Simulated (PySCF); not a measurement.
Al(Me)3(NH3) (C3H12AlN), SMILES [CH3][Al]([CH3])([CH3])<-[NH3] (connectivity only; charge and spin as stated), neutral, multiplicity 1.

Geometry optimised at B3LYP-D3(BJ)/def2-SVP. The isomer is the one that the SMILES or the coordinates give; other isomers of the formula were not compared. One conformer was computed; it need not be the lowest.

These are CAM-B3LYP/def2-TZVP (PySCF) values and carry that method's errors.

The molecule is in vacuum.

total energy: -418.75603 hartree
point group: C3v
highest occupied level: -8.17 eV
lowest empty level: 0.60 eV
orbital gap: 8.77 eV
dipole moment: 4.96 D
quadrupole, principal values (traceless, Buckingham form, about the centre of nuclear charge): -7.65, -7.65, 15.31 D·Å
mean static polarisability: 74.3 bohr³ (11.01 Å³)
polarisability, principal values: 70.2, 76.4, 76.4 bohr³
